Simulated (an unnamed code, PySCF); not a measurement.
Ways to break one bond of CO[SiH2]OC [dimethoxysilane]:

A. CO[SiH2]OC [dimethoxysilane] -> CO[SiH2] + C[O]
B. CO[SiH2]OC [dimethoxysilane] -> CO[SiH2][O] + [CH3] (CH3)
C. CO[SiH2]OC [dimethoxysilane] → CO[SiH]OC + H atom
D. CO[SiH2]OC → [CH2]O[SiH2]OC + H atom

Quantity: bond dissociation energy (enthalpy at 298 K, with B3LYP-D3(BJ) rigid-rotor harmonic-oscillator terms), kJ/mol. Geometries: B3LYP-D3(BJ)/def2-TZVP minima from the unnamed code, one conformer each, not searched for the lowest. Frequencies are from the unnamed code or PySCF. Correlated levels leave the core frozen unless marked. Open shells are spin-unrestricted. Spin-orbit coupling is left out. No relativistic terms. Basis-set limits of correlation are two-point, X^-3; Hartree-Fock from the larger set. The bracket is a focal-point correction in the basis named.

```
   r2SCANh-D4/def2-TZVPD (unnamed code + dftd4)  CAM-B3LYP-D3(BJ)/def2-TZVPD (unnamed code + dftd3)  RPA@PBE/cc-pV(T+d)Z (unnamed code)  RI-MP2/CBS(cc-pV(T+d)Z,cc-pV(Q+d)Z)+[CCSD(T)-MP2]/cc-pV(T+d)Z (unnamed code)
-  --------------------------------------  --------------------------------------------  ----------------------------  ----------------------------------------------------------------------
A                                   455.8                                         474.8                         465.7                                                                   504.5
B                                   353.5                                         377.9                         372.2                                                                   397.3
C                                   382.6                                         398.7                         395.7                                                                   410.5
D                                   382.4                                         395.8                         398.0                                                                   409.0
```
